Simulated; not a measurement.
# S on Ni(111): change of the work function, part 2 of 3

Aim: the work function of Ni(111) at several coverages of S (fcc site), and the dipole that each adsorbate carries.

Plane-wave DFT, PBE, built-in PAW.

So far, work function, upper face (eV): step 2 (the clean slab) 5.07.

## 3. Adsorbate added, k-mesh 6×6×1, coverage 0.25 ML

System of this step: Ni16S (S/Ni(111)). The cell holds 17 atoms: 16 Ni and 1 S. Its edges and angles: a = 4.978 Å, b = 4.978 Å, c = 25.933 Å, α = 90.0°, β = 90.0°, γ = 60.0°. Vacuum lies along c.

The clean slab as it ended is repeated in the plane and the adsorbate is set on one face; the cell's size fixes the coverage, and the k-mesh shrinks with it to keep the sampling density about even. Adsorbate and upper layers relax, since the dipole depends on the height.

input.yaml

```yaml
crystal:
  lattice:
    - [4.9780317395, 0.0, 0.0]
    - [2.4890158698, 4.3111019473, 0.0]
    - [0.0, 0.0, 25.9333669985]
  atoms:
    - { symbol: Ni, position: [0.0, 0.0, 0.3470432513], spin: 0.7 }
    - { symbol: Ni, position: [0.1666666667, 0.1666666667, 0.4254084303], spin: 0.72 }
    - { symbol: Ni, position: [0.3333333333, 0.3333333333, 0.5035129944], spin: 0.72 }
    - { symbol: Ni, position: [0.0, 0.0, 0.5808334195], spin: 0.7 }
    - { symbol: Ni, position: [0.0, 0.5, 0.3470432513], spin: 0.7 }
    - { symbol: Ni, position: [0.1666666667, 0.6666666667, 0.4254084303], spin: 0.72 }
    - { symbol: Ni, position: [0.3333333333, 0.8333333333, 0.5035129944], spin: 0.72 }
    - { symbol: Ni, position: [0.0, 0.5, 0.5808334195], spin: 0.7 }
    - { symbol: Ni, position: [0.5, 0.0, 0.3470432513], spin: 0.7 }
    - { symbol: Ni, position: [0.6666666667, 0.1666666667, 0.4254084303], spin: 0.72 }
    - { symbol: Ni, position: [0.8333333333, 0.3333333333, 0.5035129944], spin: 0.72 }
    - { symbol: Ni, position: [0.5, 0.0, 0.5808334195], spin: 0.7 }
    - { symbol: Ni, position: [0.5, 0.5, 0.3470432513], spin: 0.7 }
    - { symbol: Ni, position: [0.6666666667, 0.6666666667, 0.4254084303], spin: 0.72 }
    - { symbol: Ni, position: [0.8333333333, 0.8333333333, 0.5035129944], spin: 0.72 }
    - { symbol: Ni, position: [0.5, 0.5, 0.5808334195], spin: 0.7 }
    - { symbol: S, position: [0.1666666667, 0.1666666667, 0.6529567487] }
magnetization:
  spin_polarized: true
kpoints:
  mp_grid: { grid: [6, 6, 1] }
hamiltonian:
  xc: pbe
scf:
  occupations: { method: fermi_dirac, width: 0.1 }
  convergence: { dr2_threshold: 1.0e-08 }
efield:
  axis: 3
  dipole_correction: true
  ramp_position: 0.97
  ramp_width: 0.06
relax:
  f_tol: 0.02
  max_steps: 60
  constraints: [{ sites: [0, 1, 4, 5, 8, 9, 12, 13] }]
output:
  dos: { projected: true, e_range: [-8, 4] }
  write_potential: true
  write_density: true
  volumetric_format: npy
  elf: true
```

Run with:

```
$ dft run input.yaml --threads 4 --pin off --max-ram 6144MiB --backend cpu --events-out ev --progress --plain --runs-dir out
```

Numbers of over 12 decimals in the logs are rounded to 6 here.

Log:

```text
[...]
Crystal: 17 atoms, lattice volume = 556.551 Å³
Basis set: ecut = 420 eV, 10881 PW (Γ), exchange–correlation on 72×72×360 points (8 copies of the dense FFT grid, shifted against one another)
Bands: 184, of which v1, the nominal top of the filled ones, is band 147 counted from 1 (146 counted from 0)
Symmetry: 6 space group operations
k-points: 7 of 36 (time reversal used)
[...]
Starting moments: Σ|m| = 11.36 μB on 16 of 17 sites
[...]
SCF iter   1: F=—  HF=-94319.061522 eV  |F-HF|=—  |Δ(HF+E_count)|=         —  Δρ=2.73e-2 (↑1.15e-2 ↓2.73e-2)  dr2=1.38e1  dr2_m=8.95e-1  M=11.827 μB ∫|m|=12.421 μB  β_m=1.00  ethr=3.10e-3  p=-0.000 e·Å  D=-3.11e-7 V/Å  ΔV_dip=0.00 eV  dr2_dipole=4.26e-1  V_vac-E_F(+/−)=7.19/7.19 eV  ⟨swp⟩=9.5  Hψ=12960  notcnv=0  defer=196
[...]
SCF iter  18: F=-94334.431682 eV  HF=-94334.431682 eV  |F-HF|=2.68e-9  |Δ(HF+E_count)|=   1.21e-9  Δρ=4.20e-7 (↑1.99e-7 ↓4.20e-7)  dr2=2.09e-9  dr2_m=9.89e-11  M=10.794 μB ∫|m|=12.306 μB  ethr=2.18e-12  p=-0.069 e·Å  D=-2.24e-2 V/Å  ΔV_dip=0.58 eV  dr2_dipole=2.51e-10  V_vac-E_F(+/−)=5.65/5.07 eV  ⟨swp⟩=14.4  Hψ=20275  notcnv=0
SCF 1 converged in 18 iterations: F = -94334.431682 eV  dr2 = 2.09e-9
[...]
relax step   1: F+E_penalty+E_count = -94334.43168188 eV  Δ(F+E_penalty+E_count) = +0.000e0 eV  max|allowed force component| = 2.829e0 eV/Å  Δτ_max = 0.0000 Å  (18 SCF iters, accepted)
[...]
SCF iter  16: F=-94334.756324 eV  HF=-94334.756324 eV  |F-HF|=4.47e-9  |Δ(HF+E_count)|=   1.67e-9  Δρ=7.35e-7 (↑8.09e-8 ↓7.35e-7)  dr2=6.37e-9  dr2_m=6.80e-10  M=10.582 μB ∫|m|=12.054 μB  ethr=1.00e-12  p=-0.049 e·Å  D=-1.58e-2 V/Å  ΔV_dip=0.41 eV  dr2_dipole=7.58e-10  V_vac-E_F(+/−)=5.48/5.07 eV  ⟨swp⟩=11.6  Hψ=17021  notcnv=0
SCF 2 converged in 16 iterations: F = -94334.756324 eV  dr2 = 6.37e-9
relax step   2: F+E_penalty+E_count = -94334.75632359 eV  Δ(F+E_penalty+E_count) = -3.246e-1 eV  max|allowed force component| = 1.834e0 eV/Å  Δτ_max = 0.1335 Å  (16 SCF iters, accepted)
SCF iter   1: F=—  HF=-94334.939124 eV  |F-HF|=—  |Δ(HF+E_count)|=         —  Δρ=6.63e-3 (↑6.63e-3 ↓4.37e-3)  dr2=3.67e-1  dr2_m=1.18e-1  M=10.038 μB ∫|m|=11.476 μB  β_m=1.00  ethr=9.53e-4  p=-0.049 e·Å  D=-1.58e-2 V/Å  ΔV_dip=0.41 eV  dr2_dipole=1.19e-1  V_vac-E_F(+/−)=5.45/5.04 eV  ⟨swp⟩=5.4  Hψ=6594  notcnv=0  defer=263
[...]
SCF iter  15: F=-94334.912184 eV  HF=-94334.912184 eV  |F-HF|=2.59e-9  |Δ(HF+E_count)|=   3.51e-9  Δρ=4.03e-7 (↑1.49e-7 ↓4.03e-7)  dr2=2.85e-9  dr2_m=1.34e-10  M=10.107 μB ∫|m|=11.491 μB  ethr=2.12e-12  p=-0.022 e·Å  D=-7.12e-3 V/Å  ΔV_dip=0.18 eV  dr2_dipole=5.04e-10  V_vac-E_F(+/−)=5.26/5.07 eV  ⟨swp⟩=12.2  Hψ=17225  notcnv=0
SCF 3 converged in 15 iterations: F = -94334.912184 eV  dr2 = 2.85e-9
relax step   3: F+E_penalty+E_count = -94334.91218388 eV  Δ(F+E_penalty+E_count) = -1.559e-1 eV  max|allowed force component| = 7.203e-1 eV/Å  Δτ_max = 0.1949 Å  (15 SCF iters, accepted)
[...]
relax step   4: F+E_penalty+E_count = -94334.93080937 eV  Δ(F+E_penalty+E_count) = -1.863e-2 eV  max|allowed force component| = 6.303e-2 eV/Å  Δτ_max = 0.0522 Å  (16 SCF iters, accepted)
SCF iter   1: F=—  HF=-94334.931648 eV  |F-HF|=—  |Δ(HF+E_count)|=         —  Δρ=1.72e-4 (↑1.72e-4 ↓1.72e-4)  dr2=3.11e-4  dr2_m=7.67e-5  M=10.234 μB ∫|m|=11.643 μB  β_m=1.00  ethr=2.15e-6  p=-0.028 e·Å  D=-9.18e-3 V/Å  ΔV_dip=0.24 eV  dr2_dipole=2.40e-5  V_vac-E_F(+/−)=5.31/5.07 eV  ⟨swp⟩=2.1  Hψ=4506  notcnv=0  defer=212
[...]
SCF iter  11: F=-94334.931372 eV  HF=-94334.931372 eV  |F-HF|=2.78e-9  |Δ(HF+E_count)|=   3.84e-9  Δρ=9.20e-7 (↑2.14e-7 ↓9.20e-7)  dr2=5.77e-9  dr2_m=7.24e-10  M=10.233 μB ∫|m|=11.641 μB  ethr=1.17e-12  p=-0.028 e·Å  D=-9.07e-3 V/Å  ΔV_dip=0.24 eV  dr2_dipole=8.28e-11  V_vac-E_F(+/−)=5.31/5.07 eV  ⟨swp⟩=9.1  Hψ=17411  notcnv=0
SCF 5 converged in 11 iterations: F = -94334.931372 eV  dr2 = 5.77e-9
relax step   5: F+E_penalty+E_count = -94334.93137182 eV  Δ(F+E_penalty+E_count) = -5.624e-4 eV  max|allowed force component| = 1.869e-2 eV/Å  Δτ_max = 0.0034 Å  (11 SCF iters, accepted)
NSCF: frozen V_eff on 7 k-points
[...]
SCF converged after 11 iterations
Magnetization: 10.2325 μB (152.1163 up, 141.8837 down)
Absolute magnetization: 11.6526 μB (∫|ρ↑−ρ↓|, with the PAW one-centre terms)
[...]
Per-site moments (μB) at R_I (Å): [(0.709279, 1.026719), (0.754340, 1.025254), (0.704911, 1.021346), (0.500345, 0.882480), (0.709279, 1.026719), (0.721704, 1.024436), (0.704911, 1.021346), (0.500345, 0.882480), (0.709279, 1.026719), (0.721704, 1.024436), (0.704911, 1.021346), (0.500345, 0.882480), (0.744670, 1.026719), (0.721704, 1.024436), (0.556685, 1.022258), (0.756697, 1.021346), (0.056008, 0.882480)]
Free energy (F): -94334.931372 eV
[...]
Internal energy: -94334.022278 eV  (E = F + TS)
E sigma→0 (E₀):  -94334.476825 eV
Entropy (-TS):   -0.909094 eV (-53.476 meV/atom)
Fermi energy:    2.545506 eV
Dipole field:    D = -0.009077 V/Å  (p = -0.027920 e·Å, saw-weighted, corrected)
Work function:   Φ+ = 5.3086 eV   Φ− = 5.0732 eV
[...]
--- Forces (eV/Å), atoms counted from 1 ---
  atom   1  Ni    -0.00339487    -0.00196003     0.15189138
  atom   2  Ni     0.00000000    -0.00000000    -0.10488548
  atom   3  Ni    -0.00396360    -0.00228839    -0.00032747
  atom   4  Ni    -0.00963766    -0.00556430     0.01236602
  atom   5  Ni     0.00000000     0.00392006     0.15189138
  atom   6  Ni     0.01090016    -0.00629321    -0.15877443
  atom   7  Ni     0.00000000     0.00457677    -0.00032747
  atom   8  Ni     0.00000000     0.01112861     0.01236602
  atom   9  Ni     0.00339487    -0.00196003     0.15189138
  atom  10  Ni     0.00000000     0.01258642    -0.15877443
  atom  11  Ni     0.00396360    -0.00228839    -0.00032747
  atom  12  Ni     0.00963766    -0.00556430     0.01236602
  atom  13  Ni     0.00000000    -0.00000000     0.13083435
  atom  14  Ni    -0.01090016    -0.00629321    -0.15877443
  atom  15  Ni     0.00000000    -0.00000000    -0.01179302
  atom  16  Ni    -0.00000000     0.00000000    -0.01869274
  atom  17  S     -0.00000000     0.00000000    -0.01092141
  max |Σ_I F_I| component: 8.16e-6 eV/Å
--- Band table (eV; the first three rows and the last of 14) ---
  k-point 0 ↑: bands = [... 143 lower, 2.0713, 2.1077, 2.1077, 2.1243, 2.1243, 2.1379, 2.1802, 2.1802, ... 33 higher]
  k-point 1 ↑: bands = [... 143 lower, 1.9394, 1.9678, 1.9957, 2.0032, 2.0288, 2.0336, 2.1790, 2.3802, ... 33 higher]
  k-point 2 ↑: bands = [... 143 lower, 1.7741, 1.8719, 1.9048, 1.9196, 1.9328, 1.9878, 1.9917, 2.2292, ... 33 higher]
  k-point 6 ↓: bands = [... 143 lower, 2.5358, 2.5364, 2.5580, 2.5781, 2.5893, 2.6115, 2.6167, 2.6328, ... 33 higher]
--- Relaxed structure (5 steps of the walk, 5 accepted, 0 SCFs on fresh bases) ---
  F+E_penalty+E_count = -94334.93137182 eV   max|allowed force component| = 1.869e-2 eV/Å
  atoms:
    - { symbol: Ni, position: [-1.7959490104491818e-17, -1.7959490104491818e-17, 0.3470432513] }
    - { symbol: Ni, position: [0.166667, 0.166667, 0.4254084303] }
    - { symbol: Ni, position: [0.333565, 0.333565, 0.503551] }
    - { symbol: Ni, position: [-0.00388991, -0.00388991, 0.582270] }
    - { symbol: Ni, position: [0.0, 0.500000, 0.3470432513] }
    - { symbol: Ni, position: [0.166667, 0.666667, 0.4254084303] }
    - { symbol: Ni, position: [0.333565, 0.832871, 0.503551] }
    - { symbol: Ni, position: [-0.00388991, 0.507780, 0.582270] }
    - { symbol: Ni, position: [0.500000, -1.7959490104895715e-17, 0.3470432513] }
    - { symbol: Ni, position: [0.666667, 0.166667, 0.4254084303] }
    - { symbol: Ni, position: [0.832871, 0.333565, 0.503551] }
    - { symbol: Ni, position: [0.507780, -0.00388991, 0.582270] }
    - { symbol: Ni, position: [0.500000, 0.500000, 0.3470432513] }
    - { symbol: Ni, position: [0.666667, 0.666667, 0.4254084303] }
    - { symbol: Ni, position: [0.833333, 0.833333, 0.503512] }
    - { symbol: Ni, position: [0.500000, 0.500000, 0.581355] }
    - { symbol: S, position: [0.166667, 0.166667, 0.642185] }
```

It took 6.9 min on 4 threads of Arm Neoverse V1, shared host; peak memory 3 GiB; 27 min of CPU time.

The steps of the relaxation:

```
step  energy less that of the first step (eV)  largest force component (eV/Å)
   1                                   0.0000                          2.8287
   2                                  -0.3246                          1.8343
   3                                  -0.4805                          0.7203
   4                                  -0.4991                          0.0630
   5                                  -0.4997                          0.0187
```

Forces are held to the 6 operations that the run works with; a distortion that breaks them can't arise in this run.

The atoms that moved most (Å):

```
atom      dx      dy      dz  length
 S17   0.000   0.000  -0.279   0.279
 Ni4  -0.029  -0.017   0.037   0.050
 Ni8   0.000   0.034   0.037   0.050
Ni12   0.029  -0.017   0.037   0.050
Ni16   0.000   0.000   0.014   0.014
```

Final coordinates:

```
Ni S
1.0
     4.97803    0.00000    0.00000
     2.48902    4.31110    0.00000
     0.00000    0.00000   25.93337
Ni S
16 1
Direct
  0.00000 0.00000 0.34704
  0.16667 0.16667 0.42541
  0.33356 0.33356 0.50355
  0.99611 0.99611 0.58227
  0.00000 0.50000 0.34704
  0.16667 0.66667 0.42541
  0.33356 0.83287 0.50355
  0.99611 0.50778 0.58227
  0.50000 0.00000 0.34704
  0.66667 0.16667 0.42541
  0.83287 0.33356 0.50355
  0.50778 0.99611 0.58227
  0.50000 0.50000 0.34704
  0.66667 0.66667 0.42541
  0.83333 0.83333 0.50351
  0.50000 0.50000 0.58136
  0.16667 0.16667 0.64218
```

This step gave:

```yaml
energy_at_zero_smearing: -94334.4768 eV
total_moment: 10.23 μB
work_function_upper_face: 5.309 eV
work_function_lower_face: 5.073 eV
dipole_along_the_normal: -0.02792 e·Å
step_between_the_vacuum_levels: 0.2354 eV
```

Running mean over 2.032 Å of the planar mean; the ramp of the sawtooth is left out. Electron's electrostatic potential energy less the Fermi level against z:

z (Å), electron's electrostatic potential energy less the Fermi level (eV) and a bar from the least value:
```
      3.5        5.1 ##############################
      4.0        5.1 ##############################
      4.5        5.1 ##############################
      5.0        5.1 ##############################
      5.5        5.1 ##############################
      6.0        5.0 #############################
      6.5        4.9 #############################
      7.0        4.4 ############################
      7.5        2.3 ########################
      8.0       -3.2 ##############
      8.5       -8.4 ####
      9.0      -10.0 #
      9.5      -10.3 
     10.0      -10.3 
     10.5      -10.4 
     11.0      -10.4 
     11.5      -10.4 
     12.0      -10.4 
     12.5      -10.4 
     13.0      -10.4 
     13.5      -10.3 
     14.0      -10.3 
     14.5      -10.3 
     15.0      -10.5 
     15.5      -10.2 #
     16.0       -6.7 #######
     16.5       -1.5 #################
     17.0        1.4 #######################
     17.5        2.9 #########################
     18.0        4.3 ############################
     18.5        5.1 ##############################
     19.0        5.3 ##############################
     19.5        5.3 ##############################
     20.0        5.3 ##############################
     20.5        5.3 ##############################
     21.0        5.3 ##############################
     21.5        5.3 ##############################
     22.0        5.3 ##############################
     22.5        5.3 ##############################
```

The density of states has structure finer than the step of the table below, so its rows give means over 0.5 eV, whole bins alone (the curve runs from -8 to 1.98 eV). Peaks (eV: height): total -2.11: 73.8, -1.62: 61.9, -1.56: 56.6, -1.29: 63.4, -0.99: 56.5, -0.75: 94.0, -0.66: 69.0; up -3.28: 40.4, -2.20: 43.2, -2.11: 43.2, -2.02: 34.6, -1.56: 33.1, -1.29: 40.4, -0.69: 39.7; down -1.62: 40.2, -1.38: 33.2, -0.75: 55.1, -0.09: 31.6, -0.03: 39.9, 0.12: 34.0, 0.33: 33.9.

Table of density of states by energy, zero at the Fermi level; means over each step; values in states/eV a cell:

```
energy (eV)  total     up   down
       -7.5  0.950  0.478  0.473
       -7.0   2.13   1.06   1.08
       -6.5   2.09   1.06   1.03
       -6.0   2.78   1.42   1.36
       -5.5   3.20   1.75   1.45
       -5.0   8.01   4.69   3.32
       -4.5   12.8   8.08   4.72
       -4.0   19.0   11.9   7.10
       -3.5   24.4   14.6   9.73
       -3.0   26.8   14.4   12.4
       -2.5   34.4   21.5   12.9
       -2.0   41.5   23.8   17.7
       -1.5   47.2   21.6   25.6
       -1.0   43.7   26.1   17.6
       -0.5   41.2   18.1   23.1
        0.0   29.1   4.40   24.7
        0.5   12.7   2.79   9.92
        1.0   6.35   3.22   3.13
        1.5   4.99   1.66   3.33
```

Projected DOS per atom over height of the atomic layer and energy from the Fermi level. Layers: Ni4 Ni4 Ni4 Ni4 S from below.

Values in states/eV, 22 rows by 5 columns, each cell a mean:
```
0.26 0.25 0.21 0.26 0.31
0.27 0.25 0.24 0.26 0.35
0.36 0.31 0.33 0.30 0.38
0.86 0.87 0.89 0.90 0.70
1.93 1.78 1.67 1.55 0.62
2.60 2.20 2.38 2.39 0.49
3.37 2.67 2.66 3.01 0.41
3.39 2.42 2.55 2.65 0.39
2.89 2.14 2.15 2.73 0.34
2.59 2.49 2.37 2.37 0.38
1.58 1.92 1.93 1.91 0.57
1.26 1.68 1.79 1.46 0.86
0.96 1.61 1.51 1.01 0.77
0.61 1.33 1.10 0.64 1.03
0.39 0.71 0.68 0.84 2.50
0.24 0.36 0.39 0.51 1.23
0.16 0.14 0.16 0.21 0.42
0.11 0.22 0.20 0.16 0.17
0.10 0.14 0.14 0.12 0.12
0.10 0.16 0.18 0.10 0.10
0.03 0.10 0.11 0.03 0.02
0.02 0.09 0.09 0.02 0.02
```
Columns: height of the atomic layer (Å) from 9 to 16.7 (not evenly spaced); rows upwards: energy from the Fermi level (eV) from -7.96 to 1.95.

Projected DOS per atom, spin up over height of the atomic layer and energy from the Fermi level. Layers: Ni4 Ni4 Ni4 Ni4 S from below.

Ten even steps from '_' (0.01 states/eV) to '@' (2.07 states/eV), each cell a mean:
```
__________
__________
__________
__________
____....::
++++++==..
@@####%%__
##++****__
##====**__
@@######__
==++++==..
----====::
--++++--::
..==--....
..::::::++
____....--
________..
__________
__________
__________
__________
__________
```
Columns: height of the atomic layer (Å) from 9 to 16.7 (not evenly spaced); rows upwards: energy from the Fermi level (eV) from -7.96 to 1.95.

Projected DOS per atom, spin down over height of the atomic layer and energy from the Fermi level. Layers: Ni4 Ni4 Ni4 Ni4 S from below.

Ten even steps from '_' (0.01 states/eV) to '@' (1.83 states/eV), each cell a mean:
```
__________
__________
..________
--======::
@@%%##**__
%%****##__
##++++##..
@@##**##..
##****##__
--======..
--======..
::==++--::
..::::....
..::::..--
__....::**
______..::
__________
__________
__________
__________
__________
__________
```
Columns: height of the atomic layer (Å) from 9 to 16.7 (not evenly spaced); rows upwards: energy from the Fermi level (eV) from -7.96 to 1.95.

Site moment by atom:

```
atom  site moment (μB)
 Ni1             0.709
 Ni2             0.754
 Ni3             0.705
 Ni4             0.500
 Ni5             0.709
 Ni6             0.722
 Ni7             0.705
 Ni8             0.500
 Ni9             0.709
Ni10             0.722
Ni11             0.705
Ni12             0.500
Ni13             0.745
Ni14             0.722
Ni15             0.557
Ni16             0.757
 S17             0.056
```

Spin density in the ca plane at fractional y = 0.167, with atoms of Ni and S within 0.2 Å of it.

Ten even steps from '0' (0.0 e/Å³) to '9' (2.2 e/Å³), each cell a mean:
```
00000000000000000000000000000000000000000000
00000000000000000000000000000000000000000000
00000000010000000000000000000000000000000000
00000000471000000000000000000000000000000000
00000000472000000000000000000000000000000000
00000000110000000000000000000000000000000000
00000000000000000000000000000000000000000000
00000000000000000000000000000000000000000000
00000000000000000000000000000000000000000000
00000000231000000000000000000000000000000000
00000000692000000000000000000000000000000000
00000000241000000000000000000000000000000000
00000000000000000000000000000000000000000000
```
Columns run along c (16.0 Å, from fractional 0.30 to 0.92 of the cell), rows up along a (5.0 Å). Atoms in or near the plane, at fractional coordinates: Ni at (0.43, 0.17), Ni at (0.43, 0.67), S at (0.64, 0.17).

Valence density in the ca plane at fractional y = 0.167, with atoms of Ni and S within 0.2 Å of it. It is the smooth field of the valence electrons, not physical close to the nuclei.

Ten steps, logarithmic in the rise over the least value, from '0' (0 e/Å³) to '9' (42 e/Å³), each cell a mean:
```
01232111111112321112321111000000000000000000
01222111111112321112221000000000000000000000
00111112453111111011110000000000000000000000
00011114896211110001100000000000000000000000
00011114896211110001100000000000000000000000
00111112564111111011110000000000000000000000
01222111121111221112221000000000000000000000
01232111111112331112321111000000000000000000
00121111232111221111211222100000000000000000
00111113675111110001112222210000000000000000
00011115997211100000112212210000000000000000
00111113785211110001112222210000000000000000
00121111332111111011111222100000000000000000
```
Columns run along c (16.0 Å, from fractional 0.30 to 0.92 of the cell), rows up along a (5.0 Å). Atoms in or near the plane, at fractional coordinates: Ni at (0.43, 0.17), Ni at (0.43, 0.67), S at (0.64, 0.17).

ELF in the ca plane at fractional y = 0.167, with atoms of Ni and S within 0.2 Å of it. It is the smooth field of the valence electrons, not physical close to the nuclei.

Values, 7 rows by 16 columns, each cell a mean:
```
0.17 0.20 0.22 0.21 0.22 0.21 0.20 0.20 0.37 0.55 0.25 0.02 0.00 0.00 0.00 0.00
0.24 0.22 0.23 0.33 0.23 0.21 0.23 0.22 0.19 0.08 0.02 0.00 0.00 0.00 0.00 0.00
0.28 0.28 0.24 0.45 0.24 0.25 0.25 0.26 0.20 0.04 0.00 0.00 0.00 0.00 0.00 0.00
0.18 0.20 0.22 0.22 0.21 0.19 0.21 0.20 0.25 0.32 0.12 0.01 0.00 0.00 0.00 0.00
0.19 0.19 0.21 0.22 0.21 0.19 0.20 0.19 0.61 0.81 0.50 0.06 0.00 0.00 0.00 0.00
0.29 0.29 0.25 0.48 0.24 0.26 0.22 0.30 0.48 0.67 0.71 0.11 0.00 0.00 0.00 0.00
0.23 0.21 0.22 0.30 0.22 0.20 0.21 0.22 0.64 0.81 0.62 0.09 0.00 0.00 0.00 0.00
```
Columns run along c (16.0 Å, from fractional 0.30 to 0.92 of the cell), rows up along a (5.0 Å). Atoms in or near the plane, at fractional coordinates: Ni at (0.43, 0.17), Ni at (0.43, 0.67), S at (0.64, 0.17).

The relaxation took 5 steps and lowered the energy by 0.50 eV; the largest force on the free atoms ends at 0.019 eV/Å.

By hand: a sheet of dipoles makes a step −p/(ε₀A) in the electron's potential. With e/ε₀ = 180.95 V·Å, p = -0.02792 e·Å and A = 21.46 Å², that is −180.95 × (-0.02792) / 21.46 = +0.235 eV, and the two vacuum levels of the run differ by +0.235 eV.

The covered face has 5.31 eV, +0.24 eV against the clean one; the bare back face has moved by -0.01 eV, a measure of how thin the slab is.

[end of part 2 of 3]

[Logs are printed without paths, hosts, clocks, repeated set-up lines and the standing remarks that a program may print on its own settings, such as how far it seeks lower states.]

[Hosts, paths, dates, database ids (printed as entryN), source tags and the programs' standing remarks are cut or masked in the printed files.]

[Maps of the electrostatic potential energy from the program leave out the sawtooth potential of an applied field or a dipole correction, so their vacuum need not be flat; planar profiles and work functions include it.]
